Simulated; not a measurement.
# H-SnSn-H chair monolayer in a perpendicular field

What dipole does a perpendicular field induce in the H-SnSn-H chair monolayer, and does the gap follow? A positive field points along +c.

Main program and level: unnamed code; plane-wave DFT, PBE-D3(BJ), built-in PAW (set soft_1); PAW set soft_1.

## (1) Starting point

The cell holds 4 atoms: 2 H and 2 Sn. Cell: a = 4.587 Å, b = 4.587 Å, c = 39.627 Å, α = 90.0°, β = 90.0°, γ = 120.0°. Vacuum lies along c.

## (2) Relaxation

The starting cell is a guess, so the in-plane lattice and the atoms are relaxed first, with the slab cut off from its images along the normal.

Contents of input.yaml:

```yaml
crystal:
  lattice:
    - [4.587, 0.0, 0.0]
    - [-2.2935, 3.9724585272, 0.0]
    - [0.0, 0.0, 39.6266666666]
  atoms:
    - { symbol: H, position: [0.6666666667, 0.3333333333, 0.4454071332] }
    - { symbol: Sn, position: [0.6666666667, 0.3333333333, 0.488307537] }
    - { symbol: Sn, position: [0.3333333333, 0.6666666667, 0.511692463] }
    - { symbol: H, position: [0.3333333333, 0.6666666667, 0.5545928668] }
  periodic: [true, true, false]
kpoints:
  mp_grid: { grid: [12, 12, 1] }
hamiltonian:
  xc: pbe
  dispersion: d3bj
  pseudopotentials: { kind: paw, paw: { folder: soft_1 } }
scf:
  occupations: { method: fermi_dirac, width: 0.05 }
  convergence: { dr2_threshold: 1.0e-09 }
relax:
  f_tol: 0.004
  max_steps: 90
  cell: {}
output:
  write_potential: true
  write_density: true
  volumetric_format: npy
```

Command:

```console
> dft run input.yaml --threads 2 --pin off --max-ram 3072MiB --backend cpu --events-out ev --progress --plain --runs-dir out
```

Numbers of over 12 decimals in the logs are rounded to 6 here.

The program printed:

```text
Warning: relax.cell: scf.convergence.dr2_threshold = 1e-9 eV is looser than the 1.94881080224e-10 eV advised for a relaxation that steers and ends on the stress (1e-10 eV for each atom of the cell: 4, times the square of relax.cell.stress_2d_tol = 0.05 N/m over 14.3 Å (the atoms' height at the walk's start and 5 Å past either face), 3.490e-2 GPa, over a crystal's default 0.05). What an SCF threshold leaves in a stress goes as its square root, and in the free energy as the threshold itself, and one threshold admits the most on a small cell: [figures from the program's tests cut] Set scf.convergence.dr2_threshold to 1.94881080224e-10 eV or tighter. [rest of the remark cut]
Engine: dft, x86_64-unknown-linux-gnu
Pseudopotentials: kind: paw
Pseudopotential: H, paw, valence charge 1, recommended cutoff 420 eV (normal), soft_1/H.paw
Pseudopotential: Sn, paw, valence charge 14, recommended cutoff 420 eV (normal), soft_1/Sn.paw
Functional definition: PBE
  parameter kappa = 0.804
  parameter beta = 0.066725
  exchange = pbe_x(kappa = kappa, mu = beta*pi^2/3)
  correlation = pbe_c(beta = beta)
Crystal: 4 atoms, lattice volume = 722.064 Å³
Basis set: ecut = 420 eV, 14191 PW (Γ), exchange–correlation on 64×64×540 points (8 copies of the dense FFT grid, shifted against one another)
Bands: 19, of which v1, the nominal top of the filled ones, is band 15 counted from 1 (14 counted from 0)
Symmetry: 12 space group operations
Space group: P-3m1 (ITA 164), of the structure as read, at distance tolerance 9.0e-5 Å
k-points: 19 of 144
Non-local potential: H, projectors of the file, l = 0: 2, l = 1: 1
Non-local potential: Sn, projectors of the file, l = 0: 2, l = 1: 2, l = 2: 2, l = 3: 1
PAW form: soft (Blöchl's): semilocal exchange-correlation on the pseudo side does not see the compensation charge
PAW one-centre angular grid: H, 110 points (default); XC on 64 Gauss nodes
PAW one-centre angular grid: Sn, 590 points (default); XC on 64 Gauss nodes
Initial density: superposition of atomic densities (neutral atoms: chi_scale 0, normalization atom)
Initial wavefunctions: pseudopotential atomic-orbital guess
Functional: x = pbe(κ = 0.804, μ = 0.219515), c = pbe(β = 0.066725)
SCF iter   1: F=—  HF=-12080.372806 eV  |F-HF|=—  |Δ(HF+E_count)|=         —  Δρ=1.65e-2  dr2=1.90e0  ethr=3.10e-3  ⟨swp⟩=12.3  Hψ=2677  notcnv=0
preconditioner: auto → Resta (q_TF=auto, 1.606 Å⁻¹)  ε∞=1.3  [insulator: Δε(μ)=0.789 eV  Ē_g=8.219 eV  σ=0.050 eV  W_gap=1.00  n_scr=38 (ndim 8)  ℏωp=4.4 eV  f_vac=0.823  D(μ)=0.00/eV (n_scr^D=0)  ε∞_Penn≈1.3  vacuum switching on, ρ_ref=4.9e-3 e/Å³]
SCF iter   2: F=—  HF=-12079.862305 eV  |F-HF|=—  |Δ(HF+E_count)|=   5.11e-1  Δρ=5.53e-3  dr2=2.46e-1  ethr=3.10e-3  ⟨swp⟩=3.1  Hψ=732  notcnv=0
SCF iter   3: F=—  HF=-12079.800507 eV  |F-HF|=—  |Δ(HF+E_count)|=   6.18e-2  Δρ=1.16e-3  dr2=9.55e-3  ethr=8.21e-4  ⟨swp⟩=3.4  Hψ=651  notcnv=0
SCF iter   4: F=—  HF=-12079.798876 eV  |F-HF|=—  |Δ(HF+E_count)|=   1.63e-3  Δρ=3.10e-4  dr2=3.51e-4  ethr=3.18e-5  ⟨swp⟩=3.4  Hψ=784  notcnv=0
SCF iter   5: F=—  HF=-12079.799117 eV  |F-HF|=—  |Δ(HF+E_count)|=   2.41e-4  Δρ=6.27e-5  dr2=2.55e-5  ethr=1.17e-6  ⟨swp⟩=2.2  Hψ=659  notcnv=0
SCF iter   6: F=—  HF=-12079.799100 eV  |F-HF|=—  |Δ(HF+E_count)|=   1.72e-5  Δρ=9.63e-6  dr2=5.44e-7  ethr=8.51e-8  ⟨swp⟩=2.9  Hψ=743  notcnv=0
SCF iter   7: F=—  HF=-12079.799129 eV  |F-HF|=—  |Δ(HF+E_count)|=   2.94e-5  Δρ=2.78e-6  dr2=4.25e-8  ethr=1.81e-9  ⟨swp⟩=3.0  Hψ=755  notcnv=0
SCF iter   8: F=—  HF=-12079.799129 eV  |F-HF|=—  |Δ(HF+E_count)|=   6.79e-8  Δρ=3.11e-7  dr2=1.08e-9  ethr=1.42e-10  ⟨swp⟩=3.5  Hψ=729  notcnv=0
SCF iter   9: F=-12079.799129 eV  HF=-12079.799129 eV  |F-HF|=3.53e-10  |Δ(HF+E_count)|=   1.97e-9  Δρ=9.76e-8  dr2=5.74e-11  ethr=3.33e-12  ⟨swp⟩=12.0  Hψ=2717  notcnv=0
SCF 1 converged in 9 iterations: F = -12079.799129 eV  dr2 = 5.74e-11
  greatest PAW one-centre occupation: 0.990 electrons in one spin orbital (limit 2), on the Sn atom at site 2 (counted from 0), in its partial waves of l = 2
relax step   1: F+E_penalty+E_count = -12079.79912923 eV  Δ(F+E_penalty+E_count) = +0.000e0 eV  max|allowed force component| = 5.742e-1 eV/Å  Δτ_max = 0.0000 Å  P = +0.569 N/m  Ω = 722.064 Å³  fix = [c, alpha, beta]  reactions: c +0.000 N/m  (9 SCF iters, accepted)
Crystal: 4 atoms, lattice volume = 737.629 Å³
Basis set: ecut = 420 eV, 14467 PW (Γ), exchange–correlation on 64×64×540 points (8 copies of the dense FFT grid, shifted against one another)
Initial density: handed on by an earlier stage of this run
Initial wavefunctions: those handed on with the density
iter 1 solved again at ethr=1.80e-4 eV; its pass at ethr=3.10e-3 eV (dr2=5.40e-2 eV) is discarded
SCF iter   1: F=—  HF=-12079.777657 eV  |F-HF|=—  |Δ(HF+E_count)|=         —  Δρ=2.87e-3  dr2=5.31e-2  ethr=1.80e-4  ⟨swp⟩=2.4  Hψ=3112  notcnv=0
preconditioner: auto → Resta (q_TF=auto, 1.600 Å⁻¹)  ε∞=1.3  [insulator: Δε(μ)=0.533 eV  Ē_g=7.972 eV  σ=0.050 eV  W_gap=0.99  n_scr=50 (ndim 8)  ℏωp=4.3 eV  f_vac=0.850  D(μ)=0.00/eV (n_scr^D=0)  ε∞_Penn≈1.3  vacuum switching on, ρ_ref=4.6e-3 e/Å³]
SCF iter   2: F=—  HF=-12079.766116 eV  |F-HF|=—  |Δ(HF+E_count)|=   1.15e-2  Δρ=1.52e-3  dr2=9.54e-3  ethr=1.77e-4  ⟨swp⟩=3.6  Hψ=700  notcnv=0
SCF iter   3: F=—  HF=-12079.764861 eV  |F-HF|=—  |Δ(HF+E_count)|=   1.26e-3  Δρ=2.11e-4  dr2=5.99e-4  ethr=3.18e-5  ⟨swp⟩=2.0  Hψ=485  notcnv=0
SCF iter   4: F=—  HF=-12079.764700 eV  |F-HF|=—  |Δ(HF+E_count)|=   1.61e-4  Δρ=5.62e-5  dr2=1.99e-5  ethr=2.00e-6  ⟨swp⟩=3.1  Hψ=710  notcnv=0
SCF iter   5: F=—  HF=-12079.764721 eV  |F-HF|=—  |Δ(HF+E_count)|=   2.14e-5  Δρ=1.23e-5  dr2=8.92e-7  ethr=6.62e-8  ⟨swp⟩=3.4  Hψ=781  notcnv=0
SCF iter   6: F=—  HF=-12079.764751 eV  |F-HF|=—  |Δ(HF+E_count)|=   2.97e-5  Δρ=2.67e-6  dr2=4.23e-8  ethr=2.97e-9  ⟨swp⟩=3.3  Hψ=723  notcnv=0
SCF iter   7: F=—  HF=-12079.764751 eV  |F-HF|=—  |Δ(HF+E_count)|=   7.08e-9  Δρ=5.58e-7  dr2=2.06e-9  ethr=1.41e-10  ⟨swp⟩=3.1  Hψ=766  notcnv=0
SCF iter   8: F=-12079.764751 eV  HF=-12079.764751 eV  |F-HF|=6.91e-11  |Δ(HF+E_count)|=   2.60e-9  Δρ=9.55e-8  dr2=8.65e-11  ethr=3.33e-12  ⟨swp⟩=12.5  Hψ=2767  notcnv=0
SCF 2 converged in 8 iterations: F = -12079.764751 eV  dr2 = 8.65e-11
relax step   2: F+E_penalty+E_count = -12079.76475113 eV  Δ(F+E_penalty+E_count) = +3.438e-2 eV  max|allowed force component| = 7.414e-1 eV/Å  Δτ_max = 0.1245 Å  P = +1.226 N/m  Ω = 737.629 Å³  energy of the carried Pulay correction = -4.743e-4 eV  fix = [c, alpha, beta]  (8 SCF iters, rejected (line search))
Crystal: 4 atoms, lattice volume = 736.156 Å³
[...]
SCF iter   3: F=—  HF=-12079.827812 eV  |F-HF|=—  |Δ(HF+E_count)|=   7.73e-4  Δρ=1.73e-4  dr2=2.05e-4  ethr=1.57e-5  ⟨swp⟩=2.0  Hψ=436  notcnv=0
SCF iter   4: F=—  HF=-12079.827791 eV  |F-HF|=—  |Δ(HF+E_count)|=   2.11e-5  Δρ=4.79e-5  dr2=1.62e-5  ethr=6.84e-7  ⟨swp⟩=3.3  Hψ=754  notcnv=0
SCF iter   5: F=—  HF=-12079.827765 eV  |F-HF|=—  |Δ(HF+E_count)|=   2.59e-5  Δρ=8.72e-6  dr2=5.48e-7  ethr=5.38e-8  ⟨swp⟩=3.0  Hψ=688  notcnv=0
SCF iter   6: F=—  HF=-12079.827797 eV  |F-HF|=—  |Δ(HF+E_count)|=   3.14e-5  Δρ=2.50e-6  dr2=3.82e-8  ethr=1.83e-9  ⟨swp⟩=3.2  Hψ=730  notcnv=0
SCF iter   7: F=—  HF=-12079.827797 eV  |F-HF|=—  |Δ(HF+E_count)|=   9.64e-9  Δρ=6.22e-7  dr2=2.45e-9  ethr=1.27e-10  ⟨swp⟩=2.5  Hψ=694  notcnv=0
SCF iter   8: F=-12079.827797 eV  HF=-12079.827797 eV  |F-HF|=5.09e-11  |Δ(HF+E_count)|=   3.42e-9  Δρ=1.06e-7  dr2=1.46e-10  ethr=3.33e-12  ⟨swp⟩=12.3  Hψ=2755  notcnv=0
SCF 3 converged in 8 iterations: F = -12079.827797 eV  dr2 = 1.46e-10
relax step   3: F+E_penalty+E_count = -12079.82779678 eV  Δ(F+E_penalty+E_count) = -2.867e-2 eV  max|allowed force component| = 1.080e-1 eV/Å  Δτ_max = 0.0423 Å  P = +0.487 N/m  Ω = 736.156 Å³  energy of the carried Pulay correction = -4.299e-4 eV  fix = [c, alpha, beta]  reactions: c +0.000 N/m  (8 SCF iters, accepted)
[...]
relax step   4: F+E_penalty+E_count = -12079.83127053 eV  Δ(F+E_penalty+E_count) = -3.474e-3 eV  max|allowed force component| = 7.644e-2 eV/Å  Δτ_max = 0.0024 Å  P = +0.275 N/m  Ω = 742.755 Å³  energy of the carried Pulay correction = -6.283e-4 eV  fix = [c, alpha, beta]  reactions: c +0.000 N/m  (6 SCF iters, accepted)
[...]
relax step   5: F+E_penalty+E_count = -12079.83277523 eV  Δ(F+E_penalty+E_count) = -1.505e-3 eV  max|allowed force component| = 1.998e-2 eV/Å  Δτ_max = 0.0015 Å  P = -0.030 N/m  Ω = 751.554 Å³  energy of the carried Pulay correction = -8.901e-4 eV  fix = [c, alpha, beta]  reactions: c -0.000 N/m  (6 SCF iters, accepted)
[...]
relax step   6: F+E_penalty+E_count = -12079.83284829 eV  Δ(F+E_penalty+E_count) = -7.306e-5 eV  max|allowed force component| = 7.828e-3 eV/Å  Δτ_max = 0.0052 Å  P = +0.004 N/m  Ω = 751.647 Å³  energy of the carried Pulay correction = -8.929e-4 eV  fix = [c, alpha, beta]  reactions: c +0.000 N/m  (6 SCF iters, accepted)
[...]
relax step   7: F+E_penalty+E_count = -12079.83286921 eV  Δ(F+E_penalty+E_count) = -2.091e-5 eV  max|allowed force component| = 2.212e-4 eV/Å  Δτ_max = 0.0015 Å  P = -0.001 N/m  Ω = 751.448 Å³  energy of the carried Pulay correction = -8.870e-4 eV  fix = [c, alpha, beta]  reactions: c -0.000 N/m  (5 SCF iters, accepted)
Initial wavefunctions: pseudopotential atomic-orbital guess (no wavefunctions were taken with the density)
iter 1 solved again at ethr=6.26e-7 eV; its pass at ethr=3.10e-3 eV (dr2=1.88e-4 eV) is discarded
SCF iter   1: F=—  HF=-12079.830768 eV  |F-HF|=—  |Δ(HF+E_count)|=         —  Δρ=6.32e-5  dr2=1.17e-6  ethr=6.26e-7  ⟨swp⟩=5.2  Hψ=3960  notcnv=0
preconditioner: auto → Resta (q_TF=auto, 1.595 Å⁻¹)  ε∞=1.3  [insulator: Δε(μ)=0.518 eV  Ē_g=7.804 eV  σ=0.050 eV  W_gap=0.99  n_scr=50 (ndim 8)  ℏωp=4.3 eV  f_vac=0.844  D(μ)=0.00/eV (n_scr^D=0)  ε∞_Penn≈1.3  vacuum switching on, ρ_ref=4.4e-3 e/Å³]
SCF iter   2: F=—  HF=-12079.832785 eV  |F-HF|=—  |Δ(HF+E_count)|=   2.02e-3  Δρ=3.16e-5  dr2=3.25e-7  ethr=3.90e-9  ⟨swp⟩=4.5  Hψ=983  notcnv=0
SCF iter   3: F=—  HF=-12079.833605 eV  |F-HF|=—  |Δ(HF+E_count)|=   8.20e-4  Δρ=1.26e-5  dr2=5.00e-8  ethr=1.08e-9  ⟨swp⟩=3.3  Hψ=569  notcnv=0
SCF iter   4: F=—  HF=-12079.833859 eV  |F-HF|=—  |Δ(HF+E_count)|=   2.53e-4  Δρ=5.69e-7  dr2=2.65e-9  ethr=1.67e-10  ⟨swp⟩=3.3  Hψ=560  notcnv=0
SCF iter   5: F=-12079.833859 eV  HF=-12079.833859 eV  |F-HF|=2.86e-7  |Δ(HF+E_count)|=   4.50e-7  Δρ=1.79e-7  dr2=3.46e-10  ethr=3.33e-12  ⟨swp⟩=22.1  Hψ=3372  notcnv=0
SCF 8 converged in 5 iterations: F = -12079.833859 eV  dr2 = 3.46e-10
relax step   8: F+E_penalty+E_count = -12079.83385924 eV  Δ(F+E_penalty+E_count) = -9.900e-4 eV  max|allowed force component| = 2.373e-4 eV/Å  Δτ_max = 0.0000 Å  P = +0.004 N/m  Ω = 751.448 Å³  fix = [c, alpha, beta]  reactions: c +0.000 N/m  stress off target by 3.99e-3 N/m on what of the cell is left free  SCF on the basis re-selected at this cell (its energy is not comparable with the rows above)  (5 SCF iters)
basis re-selected at this cell: Δ(F+E_penalty+E_count) = -9.900e-4 eV, ΔP = +0.005 N/m vs the last step (what re-selecting the basis moved, of the pressure what is left beyond the Pulay correction that the steps carried, after the strain that the cell walked since its last selection, with what the two solves' SCF thresholds leave and, on support functions, any second-order correction that the steps lacked; it is no m [...]
WARN: The output density's exchange-correlation potential varies sharply where the density is thin. Do not read a vacuum level from v_tot or v_xc, or from such a field of the output density. On a cell that repeats whose density bears no net charge and no dipole along the vacuum's axis use v_es (v_loc + v_h of the components); under efield.dipole_correction with no amplitude use v_es + v_field, which holds any externa [...]
SCF converged after 5 iterations
Free energy (F): -12079.833859 eV
Harris-Foulkes:  -12079.833859 eV  (|F-HF|=2.86e-7)
Internal energy: -12079.833780 eV  (E = F + TS)
E sigma→0 (E₀):  -12079.833820 eV
Entropy (-TS):   -0.000079 eV (-0.020 meV/atom)
Fermi energy:    -4.675755 eV
--- Per-component energies (eV) ---
  E_band       = -607.321883
  E_kinetic    = 361.077400
  E_local      = -41044.259533  (includes V_loc(G=0)·N_el)
  E_nonlocal   = 291.008384
  E_hartree    = 20308.530125
  E_xc         = -267.216933
  E_vxc        = -180.486442  (∫ρ·V_xc dr)
  E_paw        = -8741.915795  (= ΣΔE_a)
  E_vpaw       = -651.723525  (= ΣTr[D̂ρ^β])
  E_aug_tail   = -0.001207  (compensation charges beyond the density's cutoff)
  E_ewald      = 17013.281624
  E_disp       = -0.337845  (pairwise vdW)
  E_smearing   = -0.000079  (= −TS)
  E_closure    = -0.000000  (closes the sum)
  Σ components = -12079.833859   (vs F -12079.833859, Δ=0.00e0)
--- Forces (eV/Å), atoms counted from 1 ---
  atom   1  H     -0.00000000    -0.00000000     0.00000901
  atom   2  Sn     0.00000000     0.00000000    -0.00023728
  atom   3  Sn     0.00000000    -0.00000000     0.00023728
  atom   4  H      0.00000000     0.00000000    -0.00000901
  max |Σ_I F_I| component: 1.85e-17 eV/Å
--- 2D stress c σ (N/m, compression-positive) ---
        0.003993       0.000000       0.000000
        0.000000       0.003993      -0.000000
        0.000000      -0.000000       0.000000
  P = ½ c Tr σ = 0.0040 N/m
--- Band table (eV; the first three rows and the last of 19) ---
  k-point 0: bands = [... 11 lower, -10.2860, -7.1538, -4.9583, -4.9583, -4.4396, -1.5141, -1.5141, -1.4286]
  k-point 1: bands = [... 11 lower, -10.3050, -7.1639, -5.7468, -5.0818, -3.6887, -1.6036, -1.3951, -1.3042]
  k-point 2: bands = [... 11 lower, -10.3822, -7.1994, -6.6310, -5.3683, -3.1237, -1.4674, -1.2852, -0.7791]
  k-point 18: bands = [... 11 lower, -12.1659, -7.5878, -7.5878, -7.4270, -1.0948, -1.0948, -0.9680, 0.4558]
  the weakly bound empty levels are not read free of the cell's end (no_gap_told)
--- Relaxed structure (7 steps of the walk, 6 accepted, 1 SCFs on fresh bases) ---
  F+E_penalty+E_count = -12079.83385924 eV   max|allowed force component| = 2.373e-4 eV/Å   (the final SCF, on the basis selected at the relaxed cell)
  cell:  # Å, volume = 751.4475 Å³
    - [4.679401, 0.0, 0]
    - [-2.339700, 4.052480, 0]
    - [0, 0, 39.6266666666]
  atoms:
    - { symbol: H, position: [0.666667, 0.333333, 0.445681] }
    - { symbol: Sn, position: [0.666667, 0.333333, 0.489479] }
    - { symbol: Sn, position: [0.333333, 0.666667, 0.510521] }
    - { symbol: H, position: [0.333333, 0.666667, 0.554319] }
```

The job ended after 42 s (2 threads of Intel Xeon Platinum 8375C at 2.90GHz (Ice Lake), shared host; peak memory 1.1 GiB).

Step by step:

| step | energy less that of the first step (eV) | largest force component (eV/Å) | volume (Å³) |
| --- | --- | --- | --- |
| 1 | 0.0000 | 0.5742 | 722.06 |
| 2 | 0.0344 | 0.7414 | 737.63 |
| 3 | -0.0287 | 0.1080 | 736.16 |
| 4 | -0.0321 | 0.0764 | 742.76 |
| 5 | -0.0336 | 0.0200 | 751.55 |
| 6 | -0.0337 | 0.0078 | 751.65 |
| 7 | -0.0337 | 0.0002 | 751.45 |
| 8* | -0.0347 | 0.0002 | 751.45 |

Relaxation steps marked * repeat the geometry before them on a plane-wave basis chosen anew for their cell, so energy and pressure can jump there. Relaxation step 2 was tried and not accepted.

Forces are held to the 12 operations that the run works with; a distortion that breaks them can't arise in this run.

| cell as run | before | after | change |
| --- | --- | --- | --- |
| a (Å) | 4.587 | 4.679 | +2.0 % |
| b (Å) | 4.587 | 4.679 | +2.0 % |

The atoms that moved most (Å, along periodic axes as changes of fractional coordinates times the final cell, across vacuum about the mean position):

| atom | dx | dy | dz | length |
| --- | --- | --- | --- | --- |
| Sn2 | 0.000 | 0.000 | 0.046 | 0.046 |
| Sn3 | 0.000 | 0.000 | -0.046 | 0.046 |
| H1 | 0.000 | 0.000 | 0.011 | 0.011 |
| H4 | 0.000 | 0.000 | -0.011 | 0.011 |

The relaxed structure:

```xyz
4
Lattice="4.6794 0.0000 0.0000 -2.3397 4.0525 0.0000 0.0000 0.0000 39.6267" Properties=species:S:1:pos:R:3
H     2.3397    1.3508   17.6609
Sn    2.3397    1.3508   19.3964
Sn    0.0000    2.7017   20.2303
H     0.0000    2.7017   21.9658
```

The lattice constant a goes from 4.587 to 4.679 Å.

(Part 1 of 2 ends here.)

[Logs are printed without paths, hosts, clocks, repeated set-up lines and the standing remarks that a program may print on its own settings, such as how far it seeks lower states.]

[Hosts, paths, dates, database ids (printed as entryN), source tags and the programs' standing remarks are cut or masked in the printed files.]

[Maps of the electrostatic potential energy from the program leave out the sawtooth potential of an applied field or a dipole correction, so their vacuum need not be flat; planar profiles and work functions include it.]
